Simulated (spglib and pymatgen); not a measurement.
Total pair distribution g(r) of the ideal crystal, all pairs weighted alike, broadened by a Gaussian of σ = 0.08 Å:

| r (Å) | g(r) |
|---|---|
| 2.5 | 0.00 |
| 2.6 | 0.06 |
| 2.7 | 1.49 |
| 2.8 | 7.63 |
| 2.9 | 8.22 |
| 3.0 | 1.86 |
| 3.1 | 0.09 |
| 3.2 | 0.00 |
| 3.3 | 0.00 |
| 3.4 | 0.00 |
| 3.5 | 0.00 |
| 3.6 | 0.00 |
| 3.7 | 0.00 |
| 3.8 | 0.03 |
| 3.9 | 0.52 |
| 4.0 | 2.12 |
| 4.1 | 1.82 |
| 4.2 | 0.33 |
| 4.3 | 0.01 |
| 4.4 | 0.00 |
| 4.5 | 0.00 |
| 4.6 | 0.00 |
| 4.7 | 0.05 |
| 4.8 | 1.12 |
| 4.9 | 5.29 |
| 5.0 | 5.27 |
| 5.1 | 1.10 |
| 5.2 | 0.05 |
| 5.3 | 0.00 |
| 5.4 | 0.00 |
| 5.5 | 0.06 |
| 5.6 | 0.84 |
| 5.7 | 2.36 |
| 5.8 | 1.39 |
| 5.9 | 0.17 |
| 6.0 | 0.00 |

**Question.** Which structure gives this pair distribution?
(A) GePd2, P-62m (No. 189), a = b = 6.6931 Å, c = 3.4979 Å, α = β = 90.00°, γ = 120.00°
(B) LuPd3, Pm-3m (No. 221), a = b = c = 4.0435 Å, α = β = γ = 90.00°
(C) LuN, Fm-3m (No. 225), a = b = c = 4.7240 Å, α = β = γ = 90.00°
(D) PdCl2, P2₁/c (No. 14), a = 5.6425 Å, b = 3.9746 Å, c = 6.4504 Å, α = γ = 90.00°, β = 107.63°

**Answer.** B, LuPd3, Pm-3m (No. 221), a = b = c = 4.0435 Å, α = β = γ = 90.00°

Other candidates: LuN, DFT-relaxed, Materials Project mp-1102; GePd2, DFT-relaxed, Materials Project mp-423; PdCl2, DFT-relaxed, Materials Project mp-1018891.

Coordinates from mp-1158 of the Materials Project (computed, not measured). By spglib and pymatgen, symprec 0.01 Å.
